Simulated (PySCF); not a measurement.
C2H3AuN, charge +1, multiplicity 1. Atoms are numbered in the order given.

```xyz
7

Au     0.0000     0.0000    -0.7382
C      0.0000     0.0000     3.7562
N      0.0000     0.0000     2.3404
C      0.0000     0.0000     1.1735
H     -0.9069    -0.5236     4.1194
H      0.0000     1.0472     4.1194
H      0.9069    -0.5236     4.1194
```
Charge +1, spin multiplicity 1.

Coordinates come from a PBE-D3(BJ)/def2-SVP optimisation. The multiplicity is an assumed one; other spin states were not compared. The isomer is the one that the SMILES or the coordinates give; other isomers of the formula were not compared. The def2 effective core potentials stand for the cores of Au; spin–orbit coupling is left out.

Computed with HF/def2-TZVPD run with PySCF.

The molecule is in vacuum.

```
Property                                                           Value
------------------------------------------------  ----------------------
total energy                                          -266.52787 hartree
point group                                                          C3v
highest occupied level                                         -17.00 eV
lowest empty level                                              -4.55 eV
orbital gap                                                     12.45 eV
dipole moment about the centre of nuclear charge                  3.51 D
mean static polarisability                          46.0 bohr³ (6.81 Å³)
polarisability, principal values                  35.8, 35.8, 66.2 bohr³
```
